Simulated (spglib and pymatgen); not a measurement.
# K(PRu)₂ in I4/mmm

```cif
data_K2P4Ru4
_chemical_formula_sum 'K2 P4 Ru4'
_space_group_name_H-M_alt 'I4/mmm'
_space_group_IT_number 139
_space_group_name_Hall '-I 4 2'
_cell_length_a 4.02308
_cell_length_b 4.02308
_cell_length_c 12.49355
_cell_angle_alpha 90.000
_cell_angle_beta 90.000
_cell_angle_gamma 90.000
loop_
_atom_site_label
_atom_site_type_symbol
_atom_site_symmetry_multiplicity
_atom_site_Wyckoff_symbol
_atom_site_fract_x
_atom_site_fract_y
_atom_site_fract_z
_atom_site_occupancy
K1 K 2 a 0.00000 0.00000 0.00000 1
P1 P 4 e 0.00000 0.00000 0.33872 1
Ru1 Ru 4 d 0.00000 0.50000 0.25000 1
```

Problem. What layers does a cut along (110) meet, and what is the surface unit cell?

Solution. Surface mesh 5.689 Å × 6.864 Å, angle 114.5°, area 35.54 Å². The stacking repeats (up to a lateral shift) every 2.845 Å. Layers (atoms within 0.1 Å grouped), per mesh:

```csv
layer,height (Å),atoms,gap to next (Å)
1,0.00,Ru2,1.42
2,1.42,K P2,1.42
```

The structure is the DFT-relaxed one (GGA, GGA+U or r2SCAN) of Materials Project entry mp-1207022. By spglib and pymatgen, symprec 0.01 Å.
